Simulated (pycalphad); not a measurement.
Source of the numbers: pycalphad with the COST 507 light-alloy database (1999); pressure 1 atm. The data set is of 1999 and partly superseded. Phase fractions are per mole of atoms. Diffusion is slow at the low end, where real alloys seldom reach equilibrium.

**Question.** Give the equilibrium state of Zn-1.26Al (at.%) at 330 K.

**Answer.** 
```
T = 330.00 K, P = 101325 Pa, N = 1 mol of atoms
G = -13726 J/mol, H = 824 J/mol, S = 44.09 J/(mol K)  (SER reference)
chemical potentials (J/mol): Zn -13781, Al -9404
phase             fraction      x(Zn)      x(Al)
HCP_ZN              0.9877     0.9996     0.0004
FCC_A1              0.0123     0.0096     0.9904
```

FCC_A1 is fcc; HCP_ZN is hcp (Zn).
